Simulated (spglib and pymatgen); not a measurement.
CuPd₃: one structure

```
CELL_PARAMETERS angstrom
     -1.90532     1.90532     3.91218
      1.90532    -1.90532     3.91218
      1.90532     1.90532    -3.91218
ATOMIC_POSITIONS crystal
  Cu 0.00000 0.00000 0.00000
  Pd 0.75000 0.25000 0.50000
  Pd 0.25000 0.75000 0.50000
  Pd 0.50000 0.50000 0.00000
```

Task: Give the reciprocal lattice vectors (with 2π) and the volume of the Brillouin zone.

Result: rows in 1/Å:
```
0.0000  1.6489  0.8030
1.6489  0.0000  0.8030
1.6489  1.6489  0.0000
```

Zone volume 4.366 Å⁻³.

Task: Reduce the Γ-centred 12×12×12 Monkhorst–Pack mesh by symmetry and time reversal: how many points are left?

Result: 163 of 1728.

Coordinates from mp-1184119 of the Materials Project (computed, not measured). (spglib and pymatgen; tolerance 0.01 Å.)
